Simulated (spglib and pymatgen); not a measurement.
Film: K2TeCl6, Fm-3m (No. 225), a = b = c = 10.1468 Å, α = β = γ = 90.00°.

Substrate: Pt, Fm-3m (No. 225), a = b = c = 3.9432 Å, α = β = γ = 90.00°; face (110).

Q: How well do low-index faces of K2TeCl6 match Pt (110)? Give a small common cell within about 3 % in length and 1 % in angle.

A: One answer among several that fit: lattice matching after Zur and McGill, cells up to 250 Å², about 3 % in length and 1 % in angle, strain as put on the film; geometry alone, chemistry at the interface ignored.

```json
[
 {"film face": "(001)", "film meshes": "none", "substrate meshes": "–", "area (Å²)": "–", "side 1 (Å)": "–", "side 2 (Å)": "–", "angle (°)": "–", "strain 1 (%)": "–", "strain 2 (%)": "–"},
 {"film face": "(110)", "film meshes": "3", "substrate meshes": "19", "area (Å²)": "208.9", "side 1 (Å)": "12.15", "side 2 (Å)": "17.19", "angle (°)": "90.0", "strain 1 (%)": "-2.2", "strain 2 (%)": "-2.2"},
 {"film face": "(111)", "film meshes": "none", "substrate meshes": "–", "area (Å²)": "–", "side 1 (Å)": "–", "side 2 (Å)": "–", "angle (°)": "–", "strain 1 (%)": "–", "strain 2 (%)": "–"},
 {"film face": "(211)", "film meshes": "none", "substrate meshes": "–", "area (Å²)": "–", "side 1 (Å)": "–", "side 2 (Å)": "–", "angle (°)": "–", "strain 1 (%)": "–", "strain 2 (%)": "–"}
]
```

Pt: The structure is the DFT-relaxed one (GGA, GGA+U or r2SCAN) of Materials Project entry mp-126.

Structure: Materials Project mp-569149, relaxed with DFT. Worked out with spglib and pymatgen to 0.01 Å.
